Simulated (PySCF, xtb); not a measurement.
Sn(OH)3(SiH3) (H6O3SiSn), SMILES [OH][Sn]([OH])([OH])[SiH3].

GFN2-xTB in xtb at its own geometry gives an orbital gap of 3.20 eV and a dipole moment of 4.27 D.

Geometry: PBE0-D3(BJ)/def2-SVP. The structure was generated by enumeration; whether it is a known compound was not checked. The def2 effective core potentials stand for the cores of Sn; spin–orbit coupling is left out. Other conformers were not sampled.

### Question
What does PySCF with PBE/def2-TZVP give? (An estimate is asked for; the answer gives what the named calculation found.)

### Answer
gap 4.68 eV (levels -6.68 and -2.00 eV), dipole 0.76 D.
